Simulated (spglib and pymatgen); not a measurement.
This cell was written in a non-standard basis with a shifted origin.

```
CELL_PARAMETERS angstrom
     -0.74242    -6.65940     0.34123
     -3.19591     0.05403    -5.89902
      4.52414    -0.43466     1.36046
ATOMIC_POSITIONS crystal
  Ni 0.87080 0.30418 0.77533
  Ni 0.37080 0.80418 0.27165
  Ni 0.61896 0.55602 0.77533
  Ni 0.11896 0.05602 0.77533
  Ni 0.61896 0.05234 0.27165
  Ni 0.87080 0.30418 0.27165
  Ni 0.37080 0.80418 0.77533
  Ni 0.11896 0.55234 0.27165
  Zn 0.74488 0.80418 0.52349
  Zn 0.24488 0.30418 0.52349
  Zr 0.49488 0.30418 0.02349
  Zr 0.99488 0.80418 0.02349
```

Task: Reduce this cell to its standard setting and name the space group.

Result: Cubic, point group -43m, Pearson symbol cF24; the primitive cell holds 6 atoms. Sites, in one of the equivalent choices of origin:

Space group F-43m (No. 216); a = b = c = 6.709 Å, α = β = γ = 90.00°

```csv
atom,site,symmetry,x,y,z
Zr,4a,-43m,0.0000,0.0000,0.0000
Zn,4d,-43m,0.7500,0.7500,0.7500
Ni,16e,.3m,0.3759,0.3759,0.3759
```

The structure is the DFT-relaxed one (GGA, GGA+U or r2SCAN) of Materials Project entry mp-11533. By spglib and pymatgen, symprec 0.01 Å.
